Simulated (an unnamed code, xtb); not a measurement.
Bond length: GFN2-xTB against PBE0-D3(BJ) for 12 species with C–H bonds (Å; each level at its own relaxed geometries; xtb for GFN2-xTB; the unnamed code for the rest; where no basis is named, def2-TZVP; DFT functionals carry a dispersion term only where D3 is named).

| species | quantity | GFN2-xTB | PBE0-D3(BJ) | GFN2-xTB − PBE0-D3(BJ) |
|---|---|---|---|---|
| C3H3N (SMILES C#CN=C), singlet | mean C–H bond | 1.074 | 1.081 | -0.008 |
| SiH2(Me)2 (SMILES C[SiH2]C), singlet | mean C–H bond | 1.086 | 1.093 | -0.006 |
| C4H5B (SMILES B1C=CC=C1), singlet | mean C–H bond | 1.079 | 1.084 | -0.005 |
| C3H5BN (charge +1), B1C=CC=[NH+]1 (Cs), singlet | mean C–H bond | 1.079 | 1.084 | -0.005 |
| C3H4O, CC=C=O (Cs), singlet | mean C–H bond | 1.086 | 1.090 | -0.004 |
| Ge2(CH3)2, three-dimensional, 9 bonds (2 C with 4 neighbours, 1 Ge with 1 neighbour, 1 Ge with 3 neighbours) (C2v), singlet | mean C–H bond | 1.087 | 1.091 | -0.004 |
| C2H7FSi (SMILES CC[SiH2]F), singlet | mean C–H bond | 1.090 | 1.094 | -0.004 |
| ethanethiol (SMILES CCS), singlet | mean C–H bond | 1.089 | 1.092 | -0.004 |
| C3H3F (SMILES C#CCF), singlet | mean C–H bond | 1.081 | 1.084 | -0.003 |
| [C2H8N]+ (SMILES CC[NH3+]), singlet | mean C–H bond | 1.088 | 1.091 | -0.003 |
| C3H6F2 (SMILES C[C@@H](F)CF), singlet | mean C–H bond | 1.091 | 1.093 | -0.002 |
| Ga(Me)3(NH3), singlet | mean C–H bond | 1.094 | 1.094 | 0.000 |

Over these rows GFN2-xTB lies above PBE0-D3(BJ) in 0 and below it in 11. Mean signed difference -0.004 Å (median -0.004), mean absolute 0.004 Å. Range: -0.008 (C3H3N (SMILES C#CN=C), singlet) to +0.000 (Ga(Me)3(NH3), singlet); nearest: Ga(Me)3(NH3), singlet.

PBE0-D3(BJ) is itself an approximate functional, so these are differences between two approximations. How the rows were picked: each rests on the lowest structure that PBE0-D3(BJ) found for a species, here main-group singlets alone whose bonds of this kind lie within 0.06 Å of each other, and only if it has the bonds drawn (isomer and cluster sets apart). 30 such values of this class stand on points that pass the checks (modes over 15 cm⁻¹, clear bonding, no singlet with degenerate open orbitals and, where defined, T1 under 0.022 for singlets or 0.03 for open shells and <S²> within 0.1 of the pure value); species with a large T1 in CCSD(T) are not taken. For 27 of them GFN2-xTB reaches like points (same bonds, angles within 12°, torsions within 30°, angle sums at three-coordinate atoms within 8°) that pass too; the other 3 are left out, so the spread may be understated. These 12, one a species, are a random draw from those not tabulated elsewhere. Differences are taken before rounding.
